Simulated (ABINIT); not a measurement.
An input for ABINIT 10.8.3 (BN (P6_3/mmc)):

```
acell 3*1.0 Angstrom
rprim 
  2.498240000029 -0.000000000007 0.000000000000
  -1.249120000009 2.163539304779 0.000000000000
  0.000000000000 0.000000000000 6.635700000000
ntypat 2
znucl 5 7
natom 4
typat 1 1 2 2
xred 
  0.333333333333 0.666666666667 0.250000000000
  0.666666666667 0.333333333333 0.750000000000
  0.333333333333 0.666666666667 0.750000000000
  0.666666666667 0.333333333333 0.250000000000
pp_dirpath "pseudos"
pseudos "B.upf, N.upf"
ecut 36
iscf -2
irdden 1
kptopt 0
nkpt 75
kpt 
  0.00000000 0.00000000 0.00000000
  0.06250000 0.00000000 0.00000000
  0.12500000 0.00000000 0.00000000
  0.18750000 0.00000000 0.00000000
  0.25000000 0.00000000 0.00000000
  0.31250000 0.00000000 0.00000000
  0.37500000 0.00000000 0.00000000
  0.43750000 0.00000000 0.00000000
  0.50000000 0.00000000 0.00000000
  0.47916667 0.04166667 0.00000000
  0.45833333 0.08333333 0.00000000
  0.43750000 0.12500000 0.00000000
  0.41666666 0.16666666 0.00000000
  0.39583333 0.20833333 0.00000000
  0.37500000 0.25000000 0.00000000
  0.35416666 0.29166666 0.00000000
  0.33333333 0.33333333 0.00000000
  0.29166666 0.29166666 0.00000000
  0.25000000 0.25000000 0.00000000
  0.20833333 0.20833333 0.00000000
  0.16666666 0.16666666 0.00000000
  0.12500000 0.12500000 0.00000000
  0.08333333 0.08333333 0.00000000
  0.04166667 0.04166667 0.00000000
  0.00000000 0.00000000 0.00000000
  0.00000000 0.00000000 0.06250000
  0.00000000 0.00000000 0.12500000
  0.00000000 0.00000000 0.18750000
  0.00000000 0.00000000 0.25000000
  0.00000000 0.00000000 0.31250000
  0.00000000 0.00000000 0.37500000
  0.00000000 0.00000000 0.43750000
  0.00000000 0.00000000 0.50000000
  0.06250000 0.00000000 0.50000000
  0.12500000 0.00000000 0.50000000
  0.18750000 0.00000000 0.50000000
  0.25000000 0.00000000 0.50000000
  0.31250000 0.00000000 0.50000000
  0.37500000 0.00000000 0.50000000
  0.43750000 0.00000000 0.50000000
  0.50000000 0.00000000 0.50000000
  0.47916667 0.04166667 0.50000000
  0.45833333 0.08333333 0.50000000
  0.43750000 0.12500000 0.50000000
  0.41666666 0.16666666 0.50000000
  0.39583333 0.20833333 0.50000000
  0.37500000 0.25000000 0.50000000
  0.35416666 0.29166666 0.50000000
  0.33333333 0.33333333 0.50000000
  0.29166666 0.29166666 0.50000000
  0.25000000 0.25000000 0.50000000
  0.20833333 0.20833333 0.50000000
  0.16666666 0.16666666 0.50000000
  0.12500000 0.12500000 0.50000000
  0.08333333 0.08333333 0.50000000
  0.04166667 0.04166667 0.50000000
  0.00000000 0.00000000 0.50000000
  0.50000000 0.00000000 0.50000000
  0.50000000 0.00000000 0.43750000
  0.50000000 0.00000000 0.37500000
  0.50000000 0.00000000 0.31250000
  0.50000000 0.00000000 0.25000000
  0.50000000 0.00000000 0.18750000
  0.50000000 0.00000000 0.12500000
  0.50000000 0.00000000 0.06250000
  0.50000000 0.00000000 0.00000000
  0.33333333 0.33333333 0.50000000
  0.33333333 0.33333333 0.43750000
  0.33333333 0.33333333 0.37500000
  0.33333333 0.33333333 0.31250000
  0.33333333 0.33333333 0.25000000
  0.33333333 0.33333333 0.18750000
  0.33333333 0.33333333 0.12500000
  0.33333333 0.33333333 0.06250000
  0.33333333 0.33333333 0.00000000
istwfk *1
nband 15
nbdbuf 2
tolwfr 1e-08
nstep 40
prtwf 0
prtvol 0
indata_prefix "in"
outdata_prefix "out"
tmpdata_prefix "tmp"
```

The database entry behind the starting cell differs from later determinations by our own check (about 0.3 % short, minor phase), so it need not match the best structure at ambient conditions.

```sh
OMP_NUM_THREADS=1 mpirun -n 4 abinit run.abi > log
```

Estimate wall time and host memory on 4 MPI ranks of Arm Neoverse V1, shared host.

It took 18 s; on shared hardware allow 9.1 s to 36 s. Peak host memory was 0.28 GiB.

[Paths, hosts, dates, memory and timing lines, banners, echoed tables and standing remarks are left out of the program output.]

[Logs are printed without paths, hosts, clocks, repeated set-up lines and the standing remarks that a program may print on its own settings, such as how far it seeks lower states.]

[Runs of the session that timed out or met a known fault of the program may be left out.]

[Hosts, paths, dates, database ids (printed as entryN), source tags and the programs' standing remarks are cut or masked in the printed files.]

[G0W0 gaps are taken among the corrected bands and points alone; a level outside them can change the order at an edge.]

[Where the unnamed code stands beside ABINIT at settings called matched, ABINIT's density can come from a denser mesh and the files from another edition; pairs whose starting gaps differed by over 0.03 eV were left out, so agreement reads better than it is.]
